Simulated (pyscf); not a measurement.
Thermochemistry of product channels of germylene (GeH₂) [singlet] + acetylene (HC≡CH) on the singlet surface, in eV, from ωB97M-D3(BJ)/def2-TZVP energies (ideal gas, 1 atm, RRHO with modes under 100 cm⁻¹ raised to 100, one conformer, R ln 2 for chiral ones without a mode under 150 cm⁻¹). PySCF, gas phase, ωB97X-D3(BJ)/def2-SVP geometries.

```csv
products,ΔE,ΔH(298 K),ΔG(298 K),ΔG(600 K)
H₂C=C=GeH₂,-0.88,-0.76,-0.36,+0.05
HC≡C–GeH₃,-1.79,-1.73,-1.30,-0.86
HC≡C–GeH: [singlet] + hydrogen (H₂),-0.19,-0.27,-0.25,-0.25
H₂C=CH–GeH: [singlet],-2.02,-1.82,-1.42,-1.02
cyclic C₂H₄Ge (SMILES [CH]1=[CH][GeH2]1),-1.22,-1.10,-0.64,-0.17
```

The channel to H₂C=C=GeH₂ turns unfavourable between 298 and 1200 K (ΔG from -0.36 eV to +0.84 eV). The channel to cyclic C₂H₄Ge (SMILES [CH]1=[CH][GeH2]1) turns unfavourable between 298 and 1200 K (ΔG from -0.64 eV to +0.75 eV).

These are energies of the channels, which say nothing of barriers. Elements up to Kr have no core potential and no relativistic terms here.
